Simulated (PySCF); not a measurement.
Gas-phase reaction: 4 N + 6 SiH₄ ⇌ 3 H₃SiNH₂ + trisilylamine

Computed with PySCF and rigid-rotor harmonic-oscillator thermochemistry at 1 bar. † marks an energy on the PBE0/def2-TZVP geometry and frequencies; other levels use their own. MP2 freezes the core. 6-31G* has spherical d functions here. Open shells (unrestricted): N (multiplicity 4); the rest are closed-shell singlets. H₃SiNH₂: computed as isolated molecules; such fragments, hydroxides, amides, oligomers or adducts are transient or little studied in the gas. MP2 isn't extrapolated to the basis-set limit.

| level | ΔH°(298 K), kJ |
|---|---|
| HF/6-31G* | … |
| M06-2X/def2-TZVP† | -2323 |
| MP2/def2-SVP† | -2071 |
| MP2/def2-TZVPP† | … |
| PBE/def2-SVP | -2350 |
| PBE0/def2-TZVP | … |
| r2SCAN/def2-TZVP† | -2252 |
| LDA/def2-TZVP† | … |

Task: Fill in the missing entries.

Result: 
- HF/6-31G*, ΔH°(298 K), kJ: -1072
- MP2/def2-TZVPP†, ΔH°(298 K), kJ: -2301
- PBE0/def2-TZVP, ΔH°(298 K), kJ: -2290
- LDA/def2-TZVP†, ΔH°(298 K), kJ: -2807
